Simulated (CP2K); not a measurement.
A self-consistent single point of a (100) slab of AgCl (cut from a parent of space group no. 225; 4 atoms in the cell) with CP2K.

Computed with PBE, GPW, DZVP-MOLOPT-SR-GTH basis, GTH-PBE potentials (GTH_POTENTIALS) in CP2K 2026.2.

The change in words: vacuum of 6 angstrom (first run: 14 Å); SURFACE_DIPOLE_CORRECTION: default → T. Reference geometry:
```yaml
crystal:
  lattice:
    - [3.90482, 0.00000, 0.00000]
    - [-3.90482, 3.90482, 0.00000]
    - [0.00000, 0.00000, 16.76120]
  atoms:
    - { symbol: Ag, position: [0.00000, 0.00000, 0.58237] }
    - { symbol: Ag, position: [0.00000, 0.50000, 0.41763] }
    - { symbol: Cl, position: [0.00000, 0.00000, 0.41763] }
    - { symbol: Cl, position: [0.00000, 0.50000, 0.58237] }
```

Reference input (self-consistent single point, DFT PBE, GPW, DZVP-MOLOPT-SR-GTH basis, GTH-PBE potentials (GTH_POTENTIALS)): CUTOFF = 500 Ry; REL_CUTOFF = 50 Ry; SMEAR/METHOD = FERMI_DIRAC; ELECTRONIC_TEMPERATURE = 232.09 K; KPOINTS/SCHEME = MONKHORST-PACK 4 4 1; GAMMA_CENTERED = T; XC_FUNCTIONAL = PBE; Ag/BASIS_SET = DZVP-MOLOPT-SR-GTH-q11; Ag/POTENTIAL = GTH-PBE-q11; Cl/BASIS_SET = DZVP-MOLOPT-SR-GTH-q7; Cl/POTENTIAL = GTH-PBE-q7; METHOD = GPW. This run's input differs from it in these lines:

```diff
@@ -11,2 +11,4 @@
     POTENTIAL_FILE_NAME GTH_POTENTIALS
+    SURFACE_DIPOLE_CORRECTION T
+    SURF_DIP_DIR Z
     &QS
@@ -64,3 +66,3 @@
     &CELL
-      ABC 3.90482000 5.52224940 16.76119800
+      ABC 3.90482000 5.52224940 8.76120600
       ALPHA_BETA_GAMMA 90.00000000 90.00000000 135.00000000
@@ -69,6 +71,6 @@
     &COORD
-      Ag       0.00000000     0.00000000     9.76120212
-      Ag       1.95241000     1.95241000     6.99999588
-      Cl       0.00000000     0.00000000     6.99999588
-      Cl       1.95241000     1.95241000     9.76120212
+      Ag       0.00000000     0.00000000     5.76120260
+      Ag       1.95241000     1.95241000     3.00000340
+      Cl       0.00000000     0.00000000     3.00000340
+      Cl       1.95241000     1.95241000     5.76120260
     &END COORD
```

Output (repeated stretches shortened):

```
 SCF WAVEFUNCTION OPTIMIZATION

  Step     Update method      Time    Convergence         Total energy    Change

 *******************************************************************************
 *   ___                                                                       *
 *  /   \                                                                      *
 * [ABORT]                                                                     *
 *  \___/       Dipole correction needs more vacuum space above the surface    *
 *    |                                                                        *
   [... lines left out ...]
 * / \                                                    surface_dipole.F:207 *
 *******************************************************************************

 ===== Routine Calling Stack =====

            9 calc_dipsurf_potential
            8 qs_ks_build_kohn_sham_matrix
            7 rebuild_ks_matrix
            6 qs_ks_update_qs_env
            5 scf_env_do_scf_inner_loop
            4 scf_env_do_scf
            3 qs_energies
            2 qs_forces
            1 CP2K
Abort(1) on node 0 (rank 0 in comm 0): application called MPI_Abort(MPI_COMM_WORLD, 1) - process 0
```

The program stopped with an error. 

The starting cell has typed, rounded lattice constants, without a prior relaxation at this level. The slab is cut from that crystal, and its faces are unrelaxed. Its lattice was rescaled by up to half a per cent. Values carry the incompleteness of an atom-centred basis.
